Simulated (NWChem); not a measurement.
Isomers of CH5FOSi2, each optimised at PBE0/def2-SVP with NWChem, gas phase unless a solvent is named. Flexible species stand in one conformer each, which need not be the lowest.  Relative energies count from the lowest isomer at each level and are electronic, without zero-point energy, on those geometries.

A: F[Si@@H]1OC[SiH2]1
B: [Si@H]1(F)C[SiH2]O1
C: F[Si@@H](C=O)[SiH3]
D: O=C([SiH3])[SiH2]F

| quantity | A | B | C | D |
|---|---|---|---|---|
| relative energy, PBE/def2-TZVP (kcal/mol) | ? | 0.0 | 75.7 | 81.0 |
| relative energy, Hartree-Fock/def2-TZVP (kcal/mol) | ? | 0.0 | 80.8 | 83.9 |
| relative energy, PW6B95/def2-TZVP (kcal/mol) | ? | 0.0 | 82.7 | 86.9 |
| dipole (D), PBE0/def2-SVP | ? | 2.41 | 0.83 | 0.56 |
| orbital gap (eV), PBE0/def2-SVP | ? | 8.57 | 5.41 | 4.62 |

Q: What belongs in the gaps?

A: 
- relative energy, PBE/def2-TZVP (kcal/mol), A: 49.5
- relative energy, Hartree-Fock/def2-TZVP (kcal/mol), A: 58.1
- relative energy, PW6B95/def2-TZVP (kcal/mol), A: 54.1
- dipole (D), PBE0/def2-SVP, A: 2.26
- orbital gap (eV), PBE0/def2-SVP, A: 7.75
